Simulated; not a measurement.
A set of cells, compared by their density of states at the Fermi level.

Cell A: Al2Cu (Fm-3m), 3 atoms in the cell; this is a structure built by hand that this text hasn't matched to a measured one; spin state with PBE: run without spin, k-point mesh 16×16×16 on the run's own vectors.
```
Al2Cu
1.0
    4.08893     0.00000     0.00000
    0.00000     4.08893     0.00000
   -2.04446    -2.04446     2.89177
Cu Al
1 2
Direct
  0.00000   0.00000   0.00000
  0.25000   0.75000   0.50000
  0.75000   0.25000   0.50000
```

Cell B: Al2Cu (I4/mcm), 6 atoms in the cell; spin state with PBE: run without spin, k-point mesh 12×12×12 on the run's own vectors.
```xyz
6
Lattice="0.0000 0.0000 4.8728 -3.0301 3.0301 2.4364 -3.0301 -3.0301 2.4364" Properties=species:S:1:pos:R:3 pbc="T T T"
Al    -2.0705    -0.9596     2.4364
Al    -3.9897     0.9596     7.3092
Al    -3.9897    -0.9596     4.8728
Al    -2.0705     0.9596     4.8728
Cu     0.0000     0.0000     3.6546
Cu     0.0000     0.0000     1.2182
```

Plane-wave PAW calculations with the program, its PAW set soft_1, cutoff 500 eV. The structures are at rest with PBE; other levels are single points on them. Neutral cells; Fermi-Dirac smearing of at most 0.10 eV in the solids, energies taken to zero width. The lattices are those relaxed with PBE, so at other levels the solids can be strained. No structure search was made; lower ones may exist. A dispersion term ran beside these levels; it doesn't touch the electrons. Both spins, broadened by a Gaussian of 0.2 eV on the run's mesh.

Task: What does r2SCAN give for the density of states at the Fermi level of each cell (states/eV per atom)?

Result: 
```csv
system,r2SCAN
A,0.27
B,0.33
```

With r2SCAN the value of B exceeds that of A by 0.06 states/eV per atom.
